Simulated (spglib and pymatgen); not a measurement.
# NdNiO3: a form to analyse

Given:

```cif
data_Nd4Ni4O12
_chemical_formula_sum 'Nd4 Ni4 O12'
_space_group_name_H-M_alt 'P 1'
_space_group_IT_number 1
_cell_length_a 5.38858
_cell_length_b 7.60451
_cell_length_c 5.38376
_cell_angle_alpha 90.000
_cell_angle_beta 90.000
_cell_angle_gamma 90.000
loop_
_space_group_symop_operation_xyz
  'x, y, z'
loop_
_atom_site_label
_atom_site_type_symbol
_atom_site_fract_x
_atom_site_fract_y
_atom_site_fract_z
_atom_site_occupancy
Nd1 Nd 0.95967 0.75000 0.00817 1
Nd2 Nd 0.04033 0.25000 0.99183 1
Nd3 Nd 0.54033 0.25000 0.50817 1
Nd4 Nd 0.45967 0.75000 0.49183 1
Ni1 Ni 0.00000 0.50000 0.50000 1
Ni2 Ni 0.50000 0.50000 0.00000 1
Ni3 Ni 0.50000 0.00000 0.00000 1
Ni4 Ni 0.00000 0.00000 0.50000 1
O1 O 0.28449 0.46121 0.71661 1
O2 O 0.71551 0.53879 0.28339 1
O3 O 0.21551 0.53879 0.21661 1
O4 O 0.78449 0.46121 0.78339 1
O5 O 0.78449 0.03879 0.78339 1
O6 O 0.21551 0.96121 0.21661 1
O7 O 0.71551 0.96121 0.28339 1
O8 O 0.28449 0.03879 0.71661 1
O9 O 0.49158 0.25000 0.07185 1
O10 O 0.50842 0.75000 0.92815 1
O11 O 0.00842 0.75000 0.57185 1
O12 O 0.99158 0.25000 0.42815 1
```

Question: Find the space group, the conventional cell and the occupied Wyckoff positions.

Answer: Orthorhombic, point group mmm, Pearson symbol oP20; the primitive cell holds 20 atoms. Sites, in one of the equivalent choices of origin:

Space group Pnma (No. 62); a = 5.389 Å, b = 7.605 Å, c = 5.384 Å, α = 90.00°, β = 90.00°, γ = 90.00°

```json
[
 {"atom": "Nd", "site": "4c", "symmetry": ".m.", "x": "0.0403", "y": "0.2500", "z": "0.9918"},
 {"atom": "Ni", "site": "4b", "symmetry": "-1", "x": "0.0000", "y": "0.0000", "z": "0.5000"},
 {"atom": "O", "site": "8d", "symmetry": "1", "x": "0.2155", "y": "0.5388", "z": "0.2166"},
 {"atom": "O", "site": "4c", "symmetry": ".m.", "x": "0.4916", "y": "0.2500", "z": "0.0718"}
]
```

Coordinates from mp-22106 of the Materials Project (computed, not measured). (spglib and pymatgen; tolerance 0.01 Å.)
